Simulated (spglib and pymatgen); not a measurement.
Space group Pbam (No. 55); a = 10.805 Å, b = 18.778 Å, c = 4.851 Å, α = β = γ = 90.00°

```
atom  site  symmetry       x       y       z
----  ----  --------  ------  ------  ------
Ta      4h       ..m  0.0659  0.1198  0.5000
Ta      4h       ..m  0.2908  0.4625  0.5000
Ta      4g       ..m  0.1942  0.0587  0.0000
Ta      4g       ..m  0.3988  0.3887  0.0000
Cr      4e       ..2  0.0000  0.0000  0.2498
Te      4g       ..m  0.1459  0.4358  0.0000
Te      4h       ..m  0.3291  0.3114  0.5000
Te      4h       ..m  0.3302  0.0990  0.5000
Te      4g       ..m  0.1097  0.2038  0.0000
```

### Question
Do the factor-group analysis of the Γ-point phonons.

### Answer
Point group mmm, 36 atoms in the primitive cell, 108 modes. Γ = 17Ag + 17B1g + 10B2g + 10B3g + 9Au + 9B1u + 18B2u + 18B3u. Acoustic: B1u + B2u + B3u. IR active: 8B1u + 17B2u + 17B3u. Raman active: 17Ag + 17B1g + 10B2g + 10B3g. Silent: 9Au. (Labels as in phonopy's character tables, standard setting.)

The structure is the DFT-relaxed one (GGA, GGA+U or r2SCAN) of Materials Project entry mp-1197597. Analysis: spglib and pymatgen, 0.01 Å.
